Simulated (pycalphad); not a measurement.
All values are pycalphad results on the COST 507 light-alloy database (1999) (1 atm), not direct measurements. The data set is of 1999 and partly superseded. Not assessed as a whole: an extrapolation from subsystems, which can miss ternary compounds. Amounts are mole fractions of atoms.

Task: Give the equilibrium state of Al-9.785Mg-4.458Cu-6.575Fe (wt.%) at 725 K.

Result: fcc, fraction 0.747, with 9.1 Mg, 1.4 Cu, <0.01 Fe wt.%; AL13FE4, fraction 0.141, with no Mg, no Cu, 39.0 Fe wt.%; TAU, fraction 0.074, with 33.1 Mg, 18.1 Cu, no Fe wt.%; SPHASE, fraction 0.037, with 17.1 Mg, 44.8 Cu, no Fe wt.%.

Task: Give the equilibrium state of Al-9.785Mg-4.458Cu-6.575Fe (wt.%) at 900 K.

Result: liquid, fraction 0.862, with 11.7 Mg, 5.3 Cu, 0.15 Fe wt.%; AL13FE4, fraction 0.138, with no Mg, no Cu, 39.2 Fe wt.%.

Database names, with the compositions (at.%) that they take in these runs: AL13FE4: Al 76 Fe 24; SPHASE: Al 50 Mg 25 Cu 25; TAU: Al 52 Mg 39 Cu 7-9. An entry "none" or "no" means that the model of the phase leaves that element out.
